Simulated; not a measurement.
Input (CAM-B3LYP/def2-TZVPD):

Input for the program:
```yaml
crystal:
  periodic: [false, false, false]
  atoms:
    - {symbol: B, position_ang: [-0.00000000, -0.00000000, -0.81583074]}
    - {symbol: N, position_ang: [0.00000000, 0.00000000, 0.38359461]}
    - {symbol: H, position_ang: [0.00000000, 0.00000000, 1.39399142]}
basis:
  gaussian:
    orbitals: def2-TZVPD
hamiltonian:
  xc: {name: CAM-B3LYP}
total_charge: 1
output: {forces: true}
```

Output:

```
Functional definition: CAM-B3LYP
integrals: 0.01 GiB planned
395 factors; their error is unknown
integrals: 0.04 GiB planned
150 factors; integrals over basis functions are off by at most 7.2e-5 eV
mean field: 0.17 GiB planned
mean field evaluation 1: about -2145.9429 eV, gradient 1.1e2 eV
mean field evaluation 2: about -2098.8204 eV, gradient 1.4e2 eV
mean field evaluation 4: about -2167.6867 eV, gradient 7.2e0 eV
mean field evaluation 8: about -2167.8190 eV, gradient 3.0e-2 eV
mean field evaluation 16: about -2167.8212 eV, gradient 1.6e-5 eV
mean field -2167.82124609 eV, -79.6659613919 hartree, gradient 1.6e-5 eV, S^2 0.000000; 0 other end points of the search recorded, 0 dependent functions left out
the calculation of the forces begins
reference -2167.82133077 eV, -79.6659645039 hartree; 6, 6 occupied and 77, 77 virtual orbitals, 395 factors
Total energy: -2167.82133077 eV, -79.6659645039 hartree
Atom 0 at    -0.000000    -0.000000    -0.815831 Å, force     0.000000     0.000000     0.480531 eV/Å
Atom 1 at     0.000000     0.000000     0.383595 Å, force    -0.000000    -0.000000    -0.469987 eV/Å
Atom 2 at     0.000000     0.000000     1.393991 Å, force    -0.000000    -0.000000    -0.010544 eV/Å
Dipole moment:    -0.000000    -0.000000    -0.727953 e Å
```

It need not be the lowest isomer of its formula.
